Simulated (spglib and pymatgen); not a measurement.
**Sr(SiPd)2: a form to analyse**

A powder of Sr(SiPd)₂ is tetragonal.

Simulated powder pattern, Cu Kα, λ = 1.54184 Å (kinematic, ideal powder, no thermal factors, no anomalous dispersion; the 18 strongest lines at most, above 1 %, up to 2θ = 90°):

```
2θ (°)  I/Imax (%)
------  ----------
17.74           25
22.49          6.6
29.34          4.5
34.02           19
34.50          100
35.92           15
41.98           40
45.91          7.9
47.04           15
50.30          5.7
55.09          9.0
56.41           15
60.87           13
63.65           16
67.54          4.6
71.89           22
72.75          6.9
80.31          5.8
```

Q: Index the lines and give the lattice centring and cell parameters.

A: Centring I, a = b = 4.304 Å, c = 10.000 Å, α = β = γ = 90.00°. Lines: 17.74° (002), 22.49° (101), 29.34° (110), 34.02° (103), 34.50° (112), 35.92° (004), 41.98° (200), 45.91° (202), 47.04° (114), 50.30° (105), 55.09° (213), 56.41° (204), 60.87° (220), 63.65° (116), 67.54° (215), 71.89° (312), 72.75° (224), 80.31° (314). The structure behind the pattern has space group I4/mmm (No. 139); the lines alone need not fix it.

The structure is the DFT-relaxed one (GGA, GGA+U or r2SCAN) of Materials Project entry mp-568402. By spglib and pymatgen, symprec 0.01 Å.
